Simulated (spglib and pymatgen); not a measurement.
```cif
data_Er4Ge4Pt4
_chemical_formula_sum 'Er4 Ge4 Pt4'
_space_group_name_H-M_alt 'Pnma'
_space_group_IT_number 62
_space_group_name_Hall '-P 2ac 2n'
_cell_length_a 6.94421
_cell_length_b 4.33430
_cell_length_c 7.53393
_cell_angle_alpha 90.000
_cell_angle_beta 90.000
_cell_angle_gamma 90.000
loop_
_atom_site_label
_atom_site_type_symbol
_atom_site_symmetry_multiplicity
_atom_site_Wyckoff_symbol
_atom_site_fract_x
_atom_site_fract_y
_atom_site_fract_z
_atom_site_occupancy
Er1 Er 4 c 0.00284 0.25000 0.29515 1
Ge1 Ge 4 c 0.19054 0.25000 0.91136 1
Pt1 Pt 4 c 0.20580 0.75000 0.08369 1
```

Problem. How many optical modes are there at Γ, of which symmetry, and which show in IR and Raman spectra?

Solution. Point group mmm, 12 atoms in the primitive cell, 36 modes. Γ = 6Ag + 3B1g + 6B2g + 3B3g + 3Au + 6B1u + 3B2u + 6B3u. Acoustic: B1u + B2u + B3u. IR active: 5B1u + 2B2u + 5B3u. Raman active: 6Ag + 3B1g + 6B2g + 3B3g. Silent: 3Au. (Labels as in phonopy's character tables, standard setting.)

Structure: Materials Project mp-13579, relaxed with DFT. (spglib and pymatgen; tolerance 0.01 Å.)
